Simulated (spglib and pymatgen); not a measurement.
## La4C2Br5 in Immm

Space group Immm (No. 71); a = 4.029 Å, b = 8.325 Å, c = 18.337 Å, α = β = γ = 90.00°

```json
[
 {"atom": "La", "site": "4h", "symmetry": "m2m", "x": "0.5000", "y": "0.2047", "z": "0.0000"},
 {"atom": "La", "site": "4i", "symmetry": "mm2", "x": "0.0000", "y": "0.0000", "z": "0.1644"},
 {"atom": "C", "site": "4i", "symmetry": "mm2", "x": "0.0000", "y": "0.0000", "z": "0.0387"},
 {"atom": "Br", "site": "8l", "symmetry": "m..", "x": "0.0000", "y": "0.2218", "z": "0.3344"},
 {"atom": "Br", "site": "2d", "symmetry": "mmm", "x": "0.0000", "y": "0.5000", "z": "0.0000"}
]
```

Question: Decompose the zone-centre vibrations into irreducible representations and say which are IR or Raman active.

Answer: Point group mmm, 11 atoms in the primitive cell, 33 modes. Γ = 5Ag + 2B1g + 3B2g + 5B3g + Au + 6B1u + 6B2u + 5B3u. Acoustic: B1u + B2u + B3u. IR active: 5B1u + 5B2u + 4B3u. Raman active: 5Ag + 2B1g + 3B2g + 5B3g. Silent: Au. (Labels as in phonopy's character tables, standard setting.)

The structure is the DFT-relaxed one (GGA, GGA+U or r2SCAN) of Materials Project entry mp-569873. Analysis: spglib and pymatgen, 0.01 Å.
